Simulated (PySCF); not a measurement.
Gas-phase reaction: SnF₂ + 4 Cl → SnCl₄ + F₂

Method: PySCF energies plus ideal-gas RRHO corrections (1 bar). † marks an energy on the PBE0/def2-TZVP geometry and frequencies; other levels use their own. MP2 and CCSD(T) freeze the core. Open shells (unrestricted): Cl (multiplicity 2, electronic degeneracy 6); the rest are closed-shell singlets. Spin-orbit splitting is ignored; it lowers the true energy and changes the entropy of Cl. B3LYP is the form with VWN-RPA correlation. Sn: scalar-relativistic def2 core potential, no spin-orbit coupling. MP2 isn't extrapolated to the basis-set limit; its ΔH°(298 K) is -410.7 kJ in def2-SVP and -462.6 kJ in def2-TZVPP. CCSD(T) isn't extrapolated to the basis-set limit; its ΔH°(298 K) is -386.3 kJ in def2-SVP and -428.9 kJ in def2-TZVPP. The harmonic model lacks anharmonicity and excited electronic states, which grow with temperature; levels with a mode under 35 cm⁻¹ are left out. Soft modes under 120 cm⁻¹ make the harmonic entropy rough for SnCl₄.

```csv
level,"ΔE electronic, kJ","ΔH°(298 K), kJ","ΔS°(298 K), J/K","ΔG°(1400 K), kJ"
B3LYP/def2-TZVP†,-390,-384,-385,155
CCSD(T)/def2-SVP†,-392,-386,-385,153
CCSD(T)/def2-TZVPP†,-434,-429,-385,110
HF/def2-TZVP†,-132,-127,-385,412
M06-2X/def2-TZVP†,-477,-472,-385,67
MP2/def2-SVP†,-416,-411,-385,129
MP2/def2-TZVPP†,-468,-463,-385,77
PBE/def2-TZVP†,-495,-490,-385,50
PBE0/def2-SVP†,-483,-477,-385,62
PBE0/def2-TZVP,-470,-465,-385,75
ωB97M-V/def2-TZVP†,-480,-475,-385,64
```
ΔH° is lowest at PBE/def2-TZVP† and highest at HF/def2-TZVP†. No reference value is set beside these.
